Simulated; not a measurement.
Band structure of Cs2ScAuI6 (P1, 10 atoms in the cell).

```yaml
crystal:
  lattice:
    - [0.00000, 5.95905, 5.95905]
    - [5.95905, 0.00000, 5.95905]
    - [5.95905, 5.95905, 0.00000]
  atoms:
    - { symbol: Cs, position: [0.73465, 0.75338, 0.74903] }
    - { symbol: Cs, position: [0.25298, 0.25657, 0.25547] }
    - { symbol: Sc, position: [0.00032, 0.98829, 0.00802] }
    - { symbol: Au, position: [0.50511, 0.48473, 0.50425] }
    - { symbol: I, position: [0.75575, 0.26027, 0.23286] }
    - { symbol: I, position: [0.23932, 0.75811, 0.75531] }
    - { symbol: I, position: [0.24637, 0.74309, 0.25146] }
    - { symbol: I, position: [0.76318, 0.24900, 0.75072] }
    - { symbol: I, position: [0.23744, 0.24960, 0.75564] }
    - { symbol: I, position: [0.76489, 0.75696, 0.23725] }
```

Computed with LDA (PW92), default PAW files made with PBE (plane waves).

Settings: kpoints.mp_grid.grid = 2 2 2; hamiltonian.xc = lda; hamiltonian.pseudopotentials = {kind: paw} (the program's default PAW files); scf.occupations.method = fixed; kpoints.band_path.npoints = 10.

The starting cell comes from a database of computed structures (which also holds hypothetical and non-ambient phases and stackings), without a prior relaxation at this level. Its atoms were displaced at random from the sites of space group no. 225. Spin-orbit coupling is off.

Q: Predict the gap along the standard path and the places of the band edges.

A: The gap along the path is 0.80 eV, from L to Γ; the smallest direct gap on it is 1.11 eV.

Levels in eV from the top of the valence band on the path, bands 72 to 79:
| point | 72 | 73 | 74 | 75 | 76 | 77 | 78 | 79 |
|---|---|---|---|---|---|---|---|---|
| Γ | -0.51 | -0.34 | -0.32 | -0.31 | 0.80 | 1.80 | 1.82 | 1.83 |
| X | -0.83 | -0.81 | -0.60 | -0.34 | 1.04 | 1.80 | 2.06 | 2.08 |
| W | -0.82 | -0.68 | -0.64 | -0.30 | 1.38 | 1.91 | 1.94 | 2.08 |
| K | -0.79 | -0.76 | -0.52 | -0.29 | 1.32 | 1.84 | 2.03 | 2.05 |
| L | -0.75 | -0.67 | -0.11 | 0.00 | 1.82 | 1.87 | 1.90 | 2.11 |
| U | -0.79 | -0.74 | -0.55 | -0.26 | 1.27 | 1.86 | 2.01 | 2.04 |

Keys are those of the program.
